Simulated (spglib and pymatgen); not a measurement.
GdP in Fm-3m

```cif
data_Gd4P4
_chemical_formula_sum 'Gd4 P4'
_space_group_name_H-M_alt 'Fm-3m'
_space_group_IT_number 225
_space_group_name_Hall '-F 4 2 3'
_cell_length_a 5.73988
_cell_length_b 5.73988
_cell_length_c 5.73988
_cell_angle_alpha 90.000
_cell_angle_beta 90.000
_cell_angle_gamma 90.000
loop_
_atom_site_label
_atom_site_type_symbol
_atom_site_symmetry_multiplicity
_atom_site_Wyckoff_symbol
_atom_site_fract_x
_atom_site_fract_y
_atom_site_fract_z
_atom_site_occupancy
Gd1 Gd 4 a 0.00000 0.00000 0.00000 1
P1 P 4 b 0.50000 0.50000 0.50000 1
```

Q: How many optical modes are there at Γ, of which symmetry, and which show in IR and Raman spectra?

A: Point group m-3m, 2 atoms in the primitive cell, 6 modes. Γ = 2T1u. Acoustic: T1u. IR active: T1u. Raman active: none. Silent: none. (Labels as in phonopy's character tables, standard setting.)

Q: Which tensor components does the point group allow?

A: 
* **Point group**: m-3m
* **Centre of inversion**: yes
* **Chiral (Sohncke) group**: no
* **Spontaneous polarisation**: forbidden
* **Dielectric tensor**: 1 independent; non-zero ε11, ε22, ε33
* **Piezoelectric tensor**: all zero
* **Elastic tensor**: 3 independent; non-zero C11, C12, C13, C22, C23, C33, C44, C55, C66

(Cartesian frame: a along x, b in the xy plane; Voigt indices.)

The structure is the DFT-relaxed one (GGA, GGA+U or r2SCAN) of Materials Project entry mp-510401. Analysis: spglib and pymatgen, 0.01 Å.
